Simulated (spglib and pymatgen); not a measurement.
YSn3: one structure

Given:

```cif
data_Sn6Y2
_chemical_formula_sum 'Y2 Sn6'
_space_group_name_H-M_alt 'P 1'
_space_group_IT_number 1
_cell_length_a 4.43955
_cell_length_b 11.35792
_cell_length_c 11.35792
_cell_angle_alpha 22.609
_cell_angle_beta 90.000
_cell_angle_gamma 90.000
loop_
_space_group_symop_operation_xyz
  'x, y, z'
loop_
_atom_site_label
_atom_site_type_symbol
_atom_site_fract_x
_atom_site_fract_y
_atom_site_fract_z
_atom_site_occupancy
Y1 Y 0.50000 0.48340 0.48340 1
Y2 Y 0.00000 0.21170 0.21170 1
Sn1 Sn 0.50000 0.09990 0.09990 1
Sn2 Sn 0.50000 0.72990 0.72990 1
Sn3 Sn 0.50000 0.86520 0.86520 1
Sn4 Sn 0.00000 0.97410 0.97410 1
Sn5 Sn 0.00000 0.36300 0.36300 1
Sn6 Sn 0.00000 0.59870 0.59870 1
```

Reduce this cell to its standard setting and name the space group.

Orthorhombic, point group mm2, Pearson symbol oS16; the primitive cell holds 8 atoms. Sites, in one of the equivalent choices of origin:

Space group Amm2 (No. 38); a = 4.4395 Å, b = 4.4527 Å, c = 22.2752 Å, α = 90.00°, β = 90.00°, γ = 90.00°

| atom | site | symmetry | x | y | z |
|---|---|---|---|---|---|
| Y | 2b | mm2 | 0.5000 | 0.5000 | 0.9834 |
| Y | 2a | mm2 | 0.0000 | 0.0000 | 0.2117 |
| Sn | 2b | mm2 | 0.5000 | 0.5000 | 0.5999 |
| Sn | 2b | mm2 | 0.5000 | 0.5000 | 0.2299 |
| Sn | 2b | mm2 | 0.5000 | 0.5000 | 0.3652 |
| Sn | 2a | mm2 | 0.0000 | 0.0000 | 0.9741 |
| Sn | 2a | mm2 | 0.0000 | 0.0000 | 0.3630 |
| Sn | 2a | mm2 | 0.0000 | 0.0000 | 0.5987 |

Structure: Materials Project mp-1080522, relaxed with DFT. By spglib and pymatgen, symprec 0.01 Å.
